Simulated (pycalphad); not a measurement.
Computed with pycalphad from the COST 507 light-alloy database (1999), at 1 atm. The data set is of 1999 and partly superseded. Amounts are mole fractions of atoms.

### Question
Give the equilibrium state of Sn-38.8Zn (at.%) at 375 K.

### Answer
```
T = 375.00 K, P = 101325 Pa, N = 1 mol of atoms
G = -18053 J/mol, H = 2085 J/mol, S = 53.70 J/(mol K)  (SER reference)
chemical potentials (J/mol): Sn -19453, Zn -15846
phase             fraction      x(Sn)      x(Zn)
BCT_A5              0.6139     0.9969     0.0031
HCP_ZN              0.3861   4.07e-05     1.0000
```

### Question
Give the equilibrium state of Sn-38.8Zn (at.%) at 500 K.

### Answer
```
T = 500.00 K, P = 101325 Pa, N = 1 mol of atoms
G = -25673 J/mol, H = 12266 J/mol, S = 75.88 J/(mol K)  (SER reference)
chemical potentials (J/mol): Sn -27820, Zn -22287
phase             fraction      x(Sn)      x(Zn)
LIQUID              0.7513     0.8143     0.1857
HCP_ZN              0.2487   0.000706     0.9993
```

HCP_ZN is hcp (Zn); BCT_A5 is bct (Sn).
